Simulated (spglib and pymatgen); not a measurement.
ErAg(PSe3)2: a form to analyse

A powder of ErAg(PSe₃)₂ is trigonal.

Simulated powder pattern, Cu Kα, λ = 1.54184 Å (kinematic, ideal powder, no thermal factors, no anomalous dispersion; the 18 strongest lines at most, above 1 %, up to 2θ = 90°):

```csv
2θ (°),I/Imax (%)
11.62,72
19.32,8.5
23.35,8.3
29.30,100
33.27,7.4
35.84,57
44.91,28
47.33,33
47.77,7.8
48.90,12
56.64,14
60.76,14
67.30,7.9
69.52,14
76.84,11
80.43,9.9
81.09,6.9
86.34,7.6
```

### Question
What lattice and cell parameters give these lines?

### Answer
Centring P, a = b = 6.6536 Å, c = 15.2317 Å, α = β = 90.00°, γ = 120.00°. Lines: 11.62° (0002), 19.32° (1 0 -1 2), 23.35° (1 0 -1 3), 29.30° (1 1 -2 2)+(2 -1 -1 2), 33.27° (1 0 -1 5), 35.84° (1 1 -2 4)+(2 -1 -1 4), 44.91° (2 -1 -1 6)+(1 1 -2 6), 47.33° (3 0 -3 0), 47.77° (0008), 48.90° (3 0 -3 2), 56.64° (4 -2 -2 2)+(2 2 -4 2), 60.76° (4 -2 -2 4)+(2 2 -4 4), 67.30° (2 2 -4 6)+(4 -2 -2 6), 69.52° (3 0 -3 8), 76.84° (4 1 -5 2)+(5 -1 -4 2), 80.43° (4 1 -5 4)+(5 -1 -4 4), 81.09° (1 1 -2 12)+(2 -1 -1 12), 86.34° (5 -1 -4 6)+(4 1 -5 6). The structure behind the pattern has space group P-31c (No. 163); the lines alone need not fix it.

Coordinates from mp-13384 of the Materials Project (computed, not measured). By spglib and pymatgen, symprec 0.01 Å.
